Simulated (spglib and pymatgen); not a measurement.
Data:

```yaml
crystal:
  lattice:
    - [7.17976, 0.00000, 0.00000]
    - [-3.58988, 6.21785, 0.00000]
    - [0.00000, 0.00000, 3.86614]
  atoms:
    - { symbol: Pr, position: [0.58486, 0.00000, 0.50000] }
    - { symbol: Pr, position: [0.41514, 0.41514, 0.50000] }
    - { symbol: Pr, position: [0.00000, 0.58486, 0.50000] }
    - { symbol: Zn, position: [0.22829, 0.00000, 0.00000] }
    - { symbol: Zn, position: [0.77171, 0.77171, 0.00000] }
    - { symbol: Zn, position: [0.00000, 0.22829, 0.00000] }
    - { symbol: Ni, position: [0.00000, 0.00000, 0.50000] }
    - { symbol: Ni, position: [0.33333, 0.66667, 0.00000] }
    - { symbol: Ni, position: [0.66667, 0.33333, 0.00000] }
```

Question: Determine the space group and list the independent atoms.

Answer: Hexagonal, point group -6m2, Pearson symbol hP9; the primitive cell holds 9 atoms. Sites, in one of the equivalent choices of origin:

Space group P-62m (No. 189); a = 7.1798 Å, b = 7.1798 Å, c = 3.8661 Å, α = 90.00°, β = 90.00°, γ = 120.00°

```tsv
atom	site	symmetry	x	y	z
Pr	3g	m2m	0.4151	0.4151	0.5000
Zn	3f	m2m	0.0000	0.2283	0.0000
Ni	1b	-62m	0.0000	0.0000	0.5000
Ni	2c	-6..	0.3333	0.6667	0.0000
```

Coordinates from mp-12703 of the Materials Project (computed, not measured). Worked out with spglib and pymatgen to 0.01 Å.
